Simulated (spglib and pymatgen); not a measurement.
Zr₃Ti₂Si₃ in P6₃/mcm

Space group P6₃/mcm (No. 193); a = b = 7.7943 Å, c = 5.3279 Å, α = β = 90.00°, γ = 120.00°

```csv
atom,site,symmetry,x,y,z
Zr,6g,m2m,0.2524,0.2524,0.2500
Ti,4d,3.2,0.3333,0.6667,0.0000
Si,6g,m2m,0.6022,0.6022,0.2500
```

Question: List all atoms of the conventional cell.

Answer: 16 atoms, in fractional coordinates:

```csv
atom,x,y,z
Zr,0.0000,0.2524,0.7500
Zr,0.0000,0.7476,0.2500
Zr,0.2524,0.0000,0.7500
Zr,0.2524,0.2524,0.2500
Zr,0.7476,0.0000,0.2500
Zr,0.7476,0.7476,0.7500
Ti,0.3333,0.6667,0.0000
Ti,0.3333,0.6667,0.5000
Ti,0.6667,0.3333,0.0000
Ti,0.6667,0.3333,0.5000
Si,0.0000,0.3978,0.2500
Si,0.0000,0.6022,0.7500
Si,0.3978,0.0000,0.2500
Si,0.3978,0.3978,0.7500
Si,0.6022,0.0000,0.7500
Si,0.6022,0.6022,0.2500
```

Structure: Materials Project mp-1215386, relaxed with DFT. Worked out with spglib and pymatgen to 0.01 Å.
